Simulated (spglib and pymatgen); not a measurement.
# Zr$_{3}$V$_{3}$C: a form to analyse

A powder of Zr3V3C is cubic.

Simulated powder pattern, Mo Kα, λ = 0.71073 Å (kinematic, ideal powder, no thermal factors, no anomalous dispersion; the 18 strongest lines at most, above 1 %, up to 2θ = 45°):

| 2θ (°) | I/Imax (%) |
|---|---|
| 13.32 | 9.3 |
| 14.53 | 22 |
| 16.34 | 46 |
| 17.34 | 100 |
| 18.89 | 26 |
| 20.04 | 6.9 |
| 22.18 | 5.7 |
| 23.91 | 12 |
| 27.47 | 13 |
| 28.49 | 51 |
| 29.09 | 11 |
| 33.55 | 20 |
| 34.92 | 5.3 |
| 39.54 | 8.6 |
| 40.73 | 10 |
| 41.18 | 7.7 |
| 41.90 | 8.5 |
| 44.58 | 8.4 |

Problem. Index the lines and give the lattice centring and cell parameters.

Solution. Centring F, a = 12.253 Å, b = 12.253 Å, c = 12.253 Å, α = 90.00°, β = 90.00°, γ = 90.00°. Lines: 13.32° (400), 14.53° (331), 16.34° (422), 17.34° (511)+(333), 18.89° (440), 20.04° (442), 22.18° (622), 23.91° (551)+(711), 27.47° (733), 28.49° (822)+(660), 29.09° (555)+(751), 33.55° (933)+(771), 34.92° (773)+(951), 39.54° (10 6 0)+(866), 40.73° (884)+(12 0 0), 41.18° (11 5 1)+(777), 41.90° (10 6 4)+(12 2 2), 44.58° (11 5 5)+(11 7 1). The structure behind the pattern has space group Fd-3m, origin choice 1 (No. 227); the lines alone need not fix it.

Coordinates from mp-505573 of the Materials Project (computed, not measured). Worked out with spglib and pymatgen to 0.01 Å.
